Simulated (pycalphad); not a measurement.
CALPHAD calculation (pycalphad, COST 507 light-alloy database (1999)), 1 atm. The database dates from 1999; later assessments differ in places, in temperatures and in the compounds included. Kinetics are ignored, which matters at the lower temperatures.

### Question
How does the equilibrium phase assembly of Ti-6.171Mn (wt.%) change on cooling from 2150 K to 510 K?

### Answer
| T (K) | phases above | phases below |
|---|---|---|
| 1871.4 | LIQUID | BCC_A2 + LIQUID |
| 1790.0 | BCC_A2 + LIQUID | BCC_A2 |
| 1038.9 | BCC_A2 | BCC_A2 + HCP_A3 |
| 827.6 | BCC_A2 + HCP_A3 | ALPHA_TIMN + HCP_A3 |
Changes were sought between steps of 40 K, so a narrower field can be missed.

Database names, with the compositions (at.%) that they take in these runs: ALPHA_TIMN: Ti 50 Mn 50. BCC_A2 is bcc; HCP_A3 is hcp.
